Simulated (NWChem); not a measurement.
System: CH$_{5}$NOZn; SMILES C[O][Zn][NH2]

Input file for NWChem:

```
start job
memory heap 200 mb stack 900 mb global 1100 mb
geometry units angstroms noautosym nocenter noautoz
  Zn     0.442001    -0.366846     0.027267
  O      0.845015     1.354210     0.148624
  C     -0.013715     2.431592     0.007221
  H     -0.831932     2.454848     0.758771
  H      0.549013     3.376292     0.133863
  H     -0.499052     2.491152    -0.990653
  N      0.322991    -2.174633    -0.040883
  H      0.054454    -2.577976    -0.935520
  H     -0.253278    -2.618022     0.670823
end
basis spherical
  * library pcsseg-1
end
dft
  xc bhlyp
  iterations 150
end
property
  shielding 7 1 2 3 4 5 7 8
end
task dft property
```

Structure relaxed at the PBE0/def2-SVP level. No frequency run checked for a minimum.

GIAO values for the isolated, static molecule; σ is the absolute isotropic shielding, δ = σ(reference) − σ with the isolated reference molecule computed at the same levels (13C: tetramethylsilane, 1H: tetramethylsilane, 15N: ammonia, 17O: water).

Atoms are numbered as in the input.

Question: Give the results of this calculation. (BHandHLYP/pcSseg-1, GIAO.) Quantities: σ Zn1 (ppm); δ O2 (ppm); δ C3 (ppm); δ H4 (rotor mean) (ppm); δ N7 (ppm); δ H8 (ppm).

Answer: The σ Zn1 (ppm) is 1666.8 and the δ O2 (ppm) comes out as -18.8. The δ C3 (ppm) is 56.3 and the δ H4 (rotor mean) (ppm) is 3.86. The δ N7 (ppm) comes out as -34.9. The δ H8 (ppm) is -1.03.
